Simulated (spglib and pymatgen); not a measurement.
Simulated powder pattern, Cu Kα, λ = 1.54184 Å (kinematic, ideal powder, no thermal factors, no anomalous dispersion; the 14 strongest lines at most, above 1 %, up to 2θ = 90°):

| 2θ (°) | I/Imax (%) |
|---|---|
| 26.06 | 12 |
| 28.94 | 12 |
| 29.88 | 100 |
| 29.96 | 15 |
| 30.60 | 18 |
| 31.82 | 12 |
| 33.95 | 15 |
| 37.18 | 13 |
| 37.45 | 10.0 |
| 42.63 | 9.3 |
| 42.89 | 14 |
| 49.95 | 9.6 |
| 53.80 | 9.9 |
| 70.59 | 9.1 |

Question: To which candidate does the pattern belong?
(A) GaPO4, I-4 (No. 82), a = b = 4.8987 Å, c = 7.4150 Å, α = β = γ = 90.00°
(B) Rb3PO4, Pnma (No. 62), a = 11.6845 Å, b = 8.4335 Å, c = 6.1698 Å, α = β = γ = 90.00°
(C) Rb3PS4, Pnma (No. 62), a = 9.3309 Å, b = 11.0483 Å, c = 9.3442 Å, α = β = γ = 90.00°
(D) RbPSe6, Pca2₁ (No. 29), a = 12.0580 Å, b = 6.9739 Å, c = 11.6425 Å, α = β = γ = 90.00°

Answer: B, Rb3PO4, Pnma (No. 62), a = 11.6845 Å, b = 8.4335 Å, c = 6.1698 Å, α = β = γ = 90.00°

Other candidates: Rb3PS4, DFT-relaxed, Materials Project mp-16863; RbPSe6, DFT-relaxed, Materials Project mp-17945; GaPO4, DFT-relaxed, Materials Project mp-677335.

Coordinates from mp-558170 of the Materials Project (computed, not measured). (spglib and pymatgen; tolerance 0.01 Å.)
